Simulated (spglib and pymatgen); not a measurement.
# LiNiO2 structure problem

```
CELL_PARAMETERS angstrom
     -1.98245     1.98245     4.11850
      1.98245    -1.98245     4.11850
      1.98245     1.98245    -4.11850
ATOMIC_POSITIONS crystal
  Li 0.25000 0.75000 0.50000
  Li 0.50000 0.50000 0.00000
  Ni 0.00000 0.00000 0.00000
  Ni 0.75000 0.25000 0.50000
  O  0.77013 0.77013 0.00000
  O  0.52013 0.02013 0.50000
  O  0.97987 0.47987 0.50000
  O  0.22987 0.22987 0.00000
```

Q: Compute the reciprocal basis b1, b2, b3 (a_i·b_j = 2π δ_ij).

A: rows in 1/Å:
```
0.0000  1.5847  0.7628
1.5847  0.0000  0.7628
1.5847  1.5847  0.0000
```

Zone volume 3.831 Å⁻³.

Q: Reduce the Γ-centred 16×16×16 Monkhorst–Pack mesh by symmetry and time reversal: how many points are left?

A: 349 of 4096.

Coordinates from mp-770635 of the Materials Project (computed, not measured). Worked out with spglib and pymatgen to 0.01 Å.
